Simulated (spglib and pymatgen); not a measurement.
**EuAlGe structure problem**

A powder of EuAlGe is tetragonal.

Simulated powder pattern, Cu Kα, λ = 1.54184 Å (kinematic, ideal powder, no thermal factors, no anomalous dispersion; the 18 strongest lines at most, above 1 %, up to 2θ = 90°):

```csv
2θ (°),I/Imax (%)
21.33,13
23.98,14
27.34,42
31.55,100
36.68,45
41.63,35
47.73,21
48.61,8.4
50.52,16
56.66,25
60.00,4.7
60.33,12
65.16,17
69.68,20
70.47,9.6
72.72,6.0
75.67,4.8
87.45,7.5
```

Problem. Index the lines and give the lattice centring and cell parameters.

Solution. Centring I, a = b = 4.3394 Å, c = 14.8447 Å, α = β = γ = 90.00°. Lines: 21.33° (101), 23.98° (004), 27.34° (103), 31.55° (112), 36.68° (105), 41.63° (200), 47.73° (107), 48.61° (204), 50.52° (213), 56.66° (215), 60.00° (109), 60.33° (220), 65.16° (217), 69.68° (312), 70.47° (1 1 10), 72.72° (305), 75.67° (219), 87.45° (325). The structure behind the pattern has space group I4₁md (No. 109); the lines alone need not fix it.

Structure: Materials Project mp-1206175, relaxed with DFT. By spglib and pymatgen, symprec 0.01 Å.
